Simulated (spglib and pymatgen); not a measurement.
## ZnSnN2 structure problem

```yaml
crystal:
  lattice:
    - [5.85427, 0.00000, 0.00000]
    - [0.00000, 6.73745, 0.00000]
    - [0.00000, 0.00000, 5.48058]
  atoms:
    - { symbol: Zn, position: [0.58306, 0.87495, 0.99881] }
    - { symbol: Zn, position: [0.41694, 0.12505, 0.49881] }
    - { symbol: Zn, position: [0.91694, 0.37495, 0.49881] }
    - { symbol: Zn, position: [0.08306, 0.62505, 0.99881] }
    - { symbol: Sn, position: [0.58840, 0.37506, 0.99927] }
    - { symbol: Sn, position: [0.41160, 0.62494, 0.49927] }
    - { symbol: Sn, position: [0.91160, 0.87506, 0.49927] }
    - { symbol: Sn, position: [0.08840, 0.12494, 0.99927] }
    - { symbol: N, position: [0.58240, 0.37437, 0.37835] }
    - { symbol: N, position: [0.41760, 0.62563, 0.87835] }
    - { symbol: N, position: [0.91760, 0.87437, 0.87835] }
    - { symbol: N, position: [0.08240, 0.12563, 0.37835] }
    - { symbol: N, position: [0.57972, 0.87579, 0.37356] }
    - { symbol: N, position: [0.42028, 0.12421, 0.87356] }
    - { symbol: N, position: [0.92028, 0.37579, 0.87356] }
    - { symbol: N, position: [0.07972, 0.62421, 0.37356] }
```

### Question
Give the reciprocal lattice vectors (with 2π) and the volume of the Brillouin zone.

### Answer
rows in 1/Å:
```
1.0733  0.0000  0.0000
0.0000  0.9326  0.0000
0.0000  0.0000  1.1464
```

Zone volume 1.147 Å⁻³.

### Question
Reduce the Γ-centred 4×4×4 Monkhorst–Pack mesh by symmetry and time reversal: how many points are left?

### Answer
27 of 64.

The structure is the DFT-relaxed one (GGA, GGA+U or r2SCAN) of Materials Project entry mp-1029469. Analysis: spglib and pymatgen, 0.01 Å.
